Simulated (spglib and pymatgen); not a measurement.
## LiMg₃ in I4/mmm

```cif
data_Li2Mg6
_chemical_formula_sum 'Li2 Mg6'
_space_group_name_H-M_alt 'I4/mmm'
_space_group_IT_number 139
_space_group_name_Hall '-I 4 2'
_cell_length_a 4.54635
_cell_length_b 4.54635
_cell_length_c 8.48442
_cell_angle_alpha 90.000
_cell_angle_beta 90.000
_cell_angle_gamma 90.000
loop_
_atom_site_label
_atom_site_type_symbol
_atom_site_symmetry_multiplicity
_atom_site_Wyckoff_symbol
_atom_site_fract_x
_atom_site_fract_y
_atom_site_fract_z
_atom_site_occupancy
Li1 Li 2 a 0.00000 0.00000 0.00000 1
Mg1 Mg 2 b 0.00000 0.00000 0.50000 1
Mg2 Mg 4 d 0.00000 0.50000 0.25000 1
```

Do the factor-group analysis of the Γ-point phonons.

Point group 4/mmm, 4 atoms in the primitive cell, 12 modes. Γ = B1g + Eg + 3A2u + 3Eu. Acoustic: A2u + Eu. IR active: 2A2u + 2Eu. Raman active: B1g + Eg. Silent: none. (Labels as in phonopy's character tables, standard setting.)

The structure is the DFT-relaxed one (GGA, GGA+U or r2SCAN) of Materials Project entry mp-1094567. (spglib and pymatgen; tolerance 0.01 Å.)
